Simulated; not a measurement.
A user runs the unnamed code on CdCo2 (P1, 6 atoms in the cell) and asks whether the run is sound. The aim is a self-consistent single point with DFT, PBE, plane waves, default PAW files.

This input was run:

Input for the unnamed code:
```yaml
# CdCo2
crystal:
  lattice:
    - [0.000000, 3.426863, 3.426863]
    - [3.426863, 0.000000, 3.426863]
    - [3.426863, 3.426863, 0.000000]
  atoms:
    - { symbol: Co, position: [0.136488, 0.121534, 0.122133], spin: 3.0 }
    - { symbol: Co, position: [0.624177, 0.123169, 0.123502], spin: 3.0 }
    - { symbol: Co, position: [0.118863, 0.633840, 0.119038], spin: 3.0 }
    - { symbol: Co, position: [0.115362, 0.120943, 0.634681], spin: 3.0 }
    - { symbol: Cd, position: [0.749251, 0.755305, 0.749599] }
    - { symbol: Cd, position: [0.505859, 0.495209, 0.501048] }
basis:
  ecutwfc: 210.0
kpoints:
  mp_grid: { grid: [5, 5, 5] }
hamiltonian:
  xc: pbe
  pseudopotentials: { kind: paw }
magnetization:
  spin_polarized: true
scf:
  occupations: { method: methfessel_paxton, width: 0.136 }
output:
  forces: true
  eigenvalues: true
  stress: true
```

Output (repeated stretches shortened):

```
WARN basis.ecutwfc = 210 eV is below the records' recommended cutoff, and the density's cutoff is lower with it unless basis.ecutrho_ratio is high enough to …
WARN dft: RAYON_NUM_THREADS=1 ignored (pool sized by the plan → 1); use --threads N
Pseudopotentials: kind: paw
Pseudopotential: Co, paw, valence charge 17
Pseudopotential: Cd, paw, valence charge 20
Crystal: 6 atoms, lattice volume = 80.486 Å³
Basis set: ecut = 210 eV, 537 PW (Γ), exchange–correlation on 48×48×48 points (8 copies of the dense FFT grid, shifted against one another)
Bands: 72, of which v1, the nominal top of the filled ones, is band 54 counted from 1 (53 counted from 0)
Symmetry: 1 space group operations
Space group: P1 (ITA 1), of the structure as read, at distance tolerance 4.3e-5 Å
Magnetic group: BNS 1.1 (UNI 1), of the structure as read, at distance tolerance 4.3e-5 Å
k-points: 63 of 125 (time reversal used)
Initial density: superposition of atomic densities (chi_scale 0.1, normalization cell)
Starting moments: Σ|m| = 12 μB on 4 of 6 sites
Initial wavefunctions: pseudopotential atomic-orbital guess
Eigensolver: davidson
Functional: x = pbe(κ = 0.804, μ = 0.2195149727645171), c = pbe(β = 0.06672455060314922)
SCF iter   1: F=—  HF=-36944.057101 eV  |F-HF|=—  |Δ(HF+E_count)|=         —  Δρ=2.30e-1 (↑2.30e-1 ↓9.30e-2)  dr2=2.96e1  dr2_m=7.31e0  M=7.523 μB ∫|m|=7.916 μB  β_m=0.30  ethr=3.10e-3  ⟨swp⟩=4.5  Hψ=27264  notcnv=0  defer=23
Mixer restart at iter 1: flushing history
all-band conjugate gradients solve this SCF's bands
preconditioner: auto → Kerker (q_TF=auto, 2.865 Å⁻¹)
   [... lines left out ...]
SCF iter  22: F=—  HF=-36930.899350 eV  |F-HF|=—  |Δ(HF+E_count)|=   8.23e-9  S|Δr|=    0.00e0  Δρ=2.62e-5 (↑5.02e-6 ↓2.62e-5)  dr2=6.28e-7  dr2_m=9.54e-8  M=5.441 μB ∫|m|=6.232 μB  β_m=0.34  ethr=6.09e-10  ⟨swp⟩=1.7  Hψ=8490  notcnv=0  defer=1204
SCF iter  23: F=-36930.899350 eV  HF=-36930.899350 eV  |F-HF|=1.84e-8  |Δ(HF+E_count)|=   1.46e-8  S|Δr|=    0.00e0  Δρ=6.01e-6 (↑2.06e-6 ↓6.01e-6)  dr2=2.75e-8  dr2_m=5.45e-9  M=5.441 μB ∫|m|=6.232 μB  ethr=9.26e-11  ⟨swp⟩=7.3  Hψ=37529  notcnv=0
SCF 1 converged in 23 iterations: F = -36930.899350 eV  dr2 = 2.75e-8
Stability not checked (fill_not_monotonic)
Magnetization: 5.4414 μB (56.7207 up, 51.2793 down)
Absolute magnetization: 6.2325 μB (∫|ρ↑−ρ↓|, with the PAW one-centre terms)
Spin contamination: 0.1367 ħ² per cell (⟨S²⟩ above its minimum at these occupations)
Per-site moments (μB) at R_I (Å): [(1.4450999180747333, 0.9779536270871527), (1.4427779227918474, 0.9779536270871527), (1.4476881891029352, 0.9710425449965088), (1.4440090423286125, 0.9710425449965088), (-0.03845193237631549, 1.1496290477858901), [...]
   [... lines left out ...]
Free energy (F): -36930.899350 eV
Fermi energy:    17.472960 eV
   [... lines left out ...]
  atom   6  Cd    -0.02465414     0.13064653     0.01551169
--- Stress (GPa, compression-positive) ---
        1.972133      -0.181318      -0.122372
       -0.181321       2.249574      -0.317027
       -0.122370      -0.317025       2.331326
  P = ⅓ Tr σ = 2.1843 GPa (21.843 kbar)
  The stress holds the Pulay correction. Without it, at fixed plane waves, as pw.x and ABINIT print it: P = -762.6013 GPa
```

### Question
Is anything amiss in this input, and did it matter?

### Answer
The run is not sound. The fault is a basis or grid far too coarse for these potentials. Far below the cutoff that the potentials were made for, the basis cannot represent the orbitals near the nuclei, and energies, forces and above all the stress go wrong. To fix it, restore the cutoff that the potentials need and check convergence. The run converged in 23 iterations without an error; against the sound input the free energy goes up by 13.5 eV/atom, the pressure goes from 6.37 to 2.18 GPa, the largest force goes from 0.632 to 0.463 eV/Å and the size of the net moment goes from 0.98 to 0.91 μB/atom. At a fixed set of plane waves, without the program's Pulay estimate, the pressure is -762.60 GPa against 6.24 GPa.

An input that runs soundly differs in these lines (not the only fix; some lines may just follow from the change or write a value another way):
```diff
-basis:
-  ecutwfc: 210.0
```

With that input, the run converged in 23 iterations: free energy E − TS (on the zero of these files) -37012.1053 eV; Fermi level (on the code's own zero) 18.17 eV; pressure 6.37 GPa; largest force (vector length) 0.632 eV/Å; size of the cell's spin moment 5.90 μB (DFT, PBE, plane waves, default PAW files).

On the sound input: the starting cell was generated: these elements placed on a structure prototype, without a prior relaxation; it need not be a known phase or ordering of this composition. Its atoms were displaced at random. The magnetic order is the one reached from the typed start; others were not searched systematically. With a pressure of about 6 GPa the cell is away from its equilibrium volume at this level. The unnamed code's pressure includes its estimate of the finite-basis (Pulay) stress.
